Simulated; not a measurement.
DFT, PBE, plane waves, its soft PAW files of 3 December: unreconstructed Si(100) slab of 16 layers, 1x1, atoms displaced (Si16), unrelaxed, 16 atoms. Basis and mesh were picked for this test and aren't claimed converged.

```json
{
  "cell": "3.84, 3.84, 30.37 Å; 90, 90, 90°",
  "distance_to_the_nearest_atom": "2.28 to 2.34 Å",
  "task": "single point",
  "k mesh": "6×6×1",
  "hamiltonian.xc": "pbe",
  "kind_of_files": "paw",
  "scf.occupations.method": "fermi_dirac",
  "scf.occupations.width": "0.05 eV",
  "output.forces": "true",
  "binding of workers (--pin)": "off",
  "k-point pools (--kpoint-pools)": "1",
  "memory maximum (--max-ram)": "8GiB",
  "accuracy": "medium (default)",
  "basis.precision": "auto (default)",
  "basis.xc_grid": "2 (default)",
  "scf.eigensolver.kind": "auto (default)",
  "scf.convergence.dr2_threshold": "1e-07 (default)",
  "scf.lower_state_search": "light (default)",
  "k-points after symmetry": "20",
  "bands_at_the_start": "48",
  "electrons": "64",
  "plane waves at Γ": "8781",
  "cutoff (eV)": "420",
  "FFT grid": "27×27×216",
  "symmetry_operations": "1"
}
```

Settings of this run: scf.mixing.algorithm = broyden, scf.mixing.preconditioner = auto, scf.mixing.beta = 0.1, scf.algorithm = auto; 4 threads.

```
iteration  dr2 (eV)    Hψ
---------  --------  ----
1            7.63e0  6152
2            6.51e0  1120
3            1.18e0  1839
4            1.10e0   981
5           4.52e-1   857
6           1.65e-1   959
7           2.88e-2  1157
8           1.71e-2   968
9           2.87e-3  1423
10          2.40e-3  1380
11          9.98e-4   839
12          1.51e-4  1211
13          7.38e-5  1434
14          6.80e-5  1056
15          1.38e-5  1345
16          5.83e-6  1258
17          1.14e-6  1492
18          8.29e-7  1131
19          4.98e-7   914
20          1.46e-7  1459
21          1.07e-7  2939
22          2.87e-8  2896
```

It converged after 22 SCF iterations (all cycles of the run, searches included).

Task: The cycle is slow. Which setting should be changed?

Result: This is not unique; one that fits is scf.mixing.beta = not set (12 SCF iterations (all cycles of the run, searches included)) or scf.mixing.beta = 0.7 (12 SCF iterations (all cycles of the run, searches included)) or scf.mixing.beta = 1 (12 SCF iterations (all cycles of the run, searches included)), all else kept. The other changes of this size gave: scf.mixing.beta = 0.3 (15). The first change moves the result by: energy under 0.001 meV/atom, forces (largest component) 0.050 meV/Å. Counts are of single runs.

Keys are those of the program.
